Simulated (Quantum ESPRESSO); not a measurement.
# Worked example: self-consistent single point of Lu2SeO2 (P1, 5 atoms in the cell) in Quantum ESPRESSO

Computed with PBEsol, PSlibrary PAW (PBE) pseudopotentials (plane waves; Quantum ESPRESSO).

Input as run:

```fortran
&control
    calculation = 'scf'
    prefix = 'scf'
    outdir = './out'
    pseudo_dir = './'
    tprnfor = .true.
    tstress = .true.
/
&system
    ibrav = 0
    nat = 5
    ntyp = 3
    ecutwfc = 55
    ecutrho = 440
    occupations = 'fixed'
    nbnd = 24
    input_dft = 'pbesol'
/
&electrons
    conv_thr = 1.0e-11
    mixing_beta = 0.7
/
ATOMIC_SPECIES
Lu   174.9668  Lu.pbe-spdn-kjpaw_psl.1.0.0.UPF
Se    78.9710  Se.pbe-n-kjpaw_psl.1.0.0.UPF
O     15.9990  O.pbe-n-kjpaw_psl.0.1.UPF
ATOMIC_POSITIONS crystal
Lu    0.2877160000    0.6250990000    0.2842210000
Lu    0.6697460000    0.3547330000    0.6965920000
Se    0.0121670000    0.0063580000    0.0032170000
O     0.3353970000    0.6639150000    0.6485730000
O     0.6949740000    0.3498960000    0.3673970000
K_POINTS automatic
5 5 3  1 1 1
CELL_PARAMETERS angstrom
   3.7160800000     0.0000000000     0.0000000000
  -1.8580400000     3.2182200000     0.0000000000
   0.0000000000     0.0000000000     6.6468400000
```

The program printed (abridged):

```
     file Lu.pbe-spdn-kjpaw_psl.1.0.0.UPF: wavefunction(s)  5S 5P 5D renormalized
     file Se.pbe-n-kjpaw_psl.1.0.0.UPF: wavefunction(s)  4S renormalized
     file O.pbe-n-kjpaw_psl.0.1.UPF: wavefunction(s)  2P renormalized
     G-vector sticks info
     --------------------
     sticks:   dense  smooth     PW     G-vecs:    dense   smooth      PW
     Sum        1507     745    241                83681    29543    5289

     bravais-lattice index     =            0
     lattice parameter (alat)  =       7.0224  a.u.
     unit-cell volume          =     536.4294 (a.u.)^3
     number of atoms/cell      =            5
     number of atomic types    =            3
     number of electrons       =        40.00
     number of Kohn-Sham states=           24
     kinetic-energy cutoff     =      55.0000  Ry
     charge density cutoff     =     440.0000  Ry
     scf convergence threshold =      1.0E-11
     mixing beta               =       0.7000
     number of iterations used =            8  plain     mixing
     Exchange-correlation= PBESOL
                           (   1   4  10   8   0   0   0)

     crystal axes: (cart. coord. in units of alat)
               a(1) = (   1.000000   0.000000   0.000000 )
               a(2) = (  -0.500000   0.866025   0.000000 )
               a(3) = (   0.000000   0.000000   1.788670 )

     reciprocal axes: (cart. coord. in units 2 pi/alat)
               b(1) = (  1.000000  0.577350 -0.000000 )
               b(2) = (  0.000000  1.154700  0.000000 )
               b(3) = (  0.000000 -0.000000  0.559075 )

     ./Lu.pbe-spdn-kjpaw_psl.1.0.0.UPF
     Pseudo is Projector augmented-wave + core cor, Zval = 11.0
     Shape of augmentation charge: PSQ
     Using radial grid of 1271 points,  6 beta functions with:
     Q(r) pseudized with 0 coefficients

     ./Se.pbe-n-kjpaw_psl.1.0.0.UPF
     Pseudo is Projector augmented-wave + core cor, Zval =  6.0
     Shape of augmentation charge: PSQ
     Using radial grid of 1211 points,  4 beta functions with:
     Q(r) pseudized with 0 coefficients

     ./O.pbe-n-kjpaw_psl.0.1.UPF
     Pseudo is Projector augmented-wave + core cor, Zval =  6.0
     Shape of augmentation charge: BESSEL
     Using radial grid of 1095 points,  4 beta functions with:
     Q(r) pseudized with 0 coefficients

     atomic species   valence    mass     pseudopotential
     Lu               11.00   174.96680     Lu( 1.00)
     Se                6.00    78.97100     Se( 1.00)
     O                 6.00    15.99900     O ( 1.00)

     No symmetry found

   Cartesian axes

     site n.     atom                  positions (alat units)
         1        Lu     tau(   1) = (  -0.0248335   0.5413517   0.5083775  )
         2        Lu     tau(   2) = (   0.4923795   0.3072078   1.2459731  )
         3        Se     tau(   3) = (   0.0089880   0.0055062   0.0057542  )
         4        O      tau(   4) = (   0.0034395   0.5749673   1.1600829  )
         5        O      tau(   5) = (   0.5200260   0.3030189   0.6571519  )

     number of k points=   114

     Number of k-points >= 100: set verbosity='high' to print them.

     Dense  grid:    83681 G-vectors     FFT dimensions: (  48,  48,  90)

     Smooth grid:    29543 G-vectors     FFT dimensions: (  36,  36,  60)

     Initial potential from superposition of free atoms

     starting charge      39.9685, renormalised to      40.0000

     Self-consistent Calculation

     iteration #  1     ecut=    55.00 Ry     beta= 0.70
     Davidson diagonalization with overlap
     ethr =  1.00E-02,  avg # of iterations =  2.1

     total energy              =   -1585.90254134 Ry
     estimated scf accuracy    <       1.13248972 Ry

     iteration #  2     ecut=    55.00 Ry     beta= 0.70
     Davidson diagonalization with overlap
     ethr =  2.83E-03,  avg # of iterations =  4.0

     total energy              =   -1585.95836930 Ry
     estimated scf accuracy    <       2.66288512 Ry

     iteration #  3     ecut=    55.00 Ry     beta= 0.70
     Davidson diagonalization with overlap
     ethr =  2.83E-03,  avg # of iterations =  3.6

     total energy              =   -1586.48879634 Ry
     estimated scf accuracy    <       0.02345765 Ry

   [... 9 blocks of this kind left out ...]

     iteration # 13     ecut=    55.00 Ry     beta= 0.70
     Davidson diagonalization with overlap
     ethr =  3.75E-13,  avg # of iterations =  2.5

     total energy              =   -1586.49597934 Ry
     estimated scf accuracy    <          2.5E-11 Ry

     iteration # 14     ecut=    55.00 Ry     beta= 0.70
     Davidson diagonalization with overlap
     ethr =  1.00E-13,  avg # of iterations =  3.0

     End of self-consistent calculation

     Number of k-points >= 100: set verbosity='high' to print the bands.

     highest occupied, lowest unoccupied level (ev):    10.5186   12.4203

!    total energy              =   -1586.49597934 Ry
     estimated scf accuracy    <          5.0E-12 Ry

     The total energy is the sum of the following terms:
     one-electron contribution =     -62.76621379 Ry
     hartree contribution      =      54.04680922 Ry
     xc contribution           =    -132.82960214 Ry
     ewald contribution        =    -188.22360508 Ry
     one-center paw contrib.   =   -1256.72336755 Ry

     convergence has been achieved in  14 iterations

     Forces acting on atoms (cartesian axes, Ry/au):

     atom    1 type  1   force =     0.06209127    0.05391048   -0.00708349
     atom    2 type  1   force =     0.01702740   -0.02358162    0.03731013
     atom    3 type  2   force =    -0.00394488   -0.00841811   -0.00515376
     atom    4 type  3   force =    -0.01209644    0.01826109   -0.06279910
     atom    5 type  3   force =    -0.06307736   -0.04017183    0.03772623

     Total force =     0.143535     Total SCF correction =     0.000004

          total   stress  (Ry/bohr**3)                   (kbar)     P=      -20.19
   0.00002323   0.00009668  -0.00008567            3.42       14.22      -12.60
   0.00009668  -0.00020765  -0.00008733           14.22      -30.55      -12.85
  -0.00008567  -0.00008733  -0.00022736          -12.60      -12.85      -33.45

   JOB DONE.
```

The run converged in 14 iterations.

The starting cell comes from a database of computed structures (which also holds hypothetical and non-ambient phases and stackings), without a prior relaxation at this level. Its atoms were displaced at random from the sites of space group no. 164. Spin-orbit coupling is off. Forces in this geometry exceed 1 eV/Å. The shifted mesh does not hold Γ, so a gap read on it misses any band edge there.

Cost on one core of a shared machine: roughly 3 min.
